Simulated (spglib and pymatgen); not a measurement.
Input:

```cif
data_CrF6Mo
_chemical_formula_sum 'Cr1 Mo1 F6'
_space_group_name_H-M_alt 'P 1'
_space_group_IT_number 1
_cell_length_a 5.46018
_cell_length_b 5.46018
_cell_length_c 5.46018
_cell_angle_alpha 54.853
_cell_angle_beta 54.853
_cell_angle_gamma 54.853
loop_
_space_group_symop_operation_xyz
  'x, y, z'
loop_
_atom_site_label
_atom_site_type_symbol
_atom_site_fract_x
_atom_site_fract_y
_atom_site_fract_z
_atom_site_occupancy
Cr1 Cr 0.00000 0.00000 0.00000 1
Mo1 Mo 0.50000 0.50000 0.50000 1
F1 F 0.89794 0.62239 0.23909 1
F2 F 0.10206 0.37761 0.76091 1
F3 F 0.23909 0.89794 0.62239 1
F4 F 0.76091 0.10206 0.37761 1
F5 F 0.62239 0.23909 0.89794 1
F6 F 0.37761 0.76091 0.10206 1
```

**Question.** Determine the space group and list the independent atoms.

**Answer.** Trigonal, point group -3, Pearson symbol hR8; the primitive cell holds 8 atoms. Sites, in one of the equivalent choices of origin:

Space group R-3, hexagonal axes (No. 148); a = 5.030 Å, b = 5.030 Å, c = 13.871 Å, α = 90.00°, β = 90.00°, γ = 120.00°

| atom | site | symmetry | x | y | z |
|---|---|---|---|---|---|
| Cr | 3a | -3. | 0.0000 | 0.0000 | 0.0000 |
| Mo | 3b | -3. | 0.0000 | 0.0000 | 0.5000 |
| F | 18f | 1 | 0.3692 | 0.0140 | 0.2531 |

Coordinates from mp-557158 of the Materials Project (computed, not measured). Analysis: spglib and pymatgen, 0.01 Å.
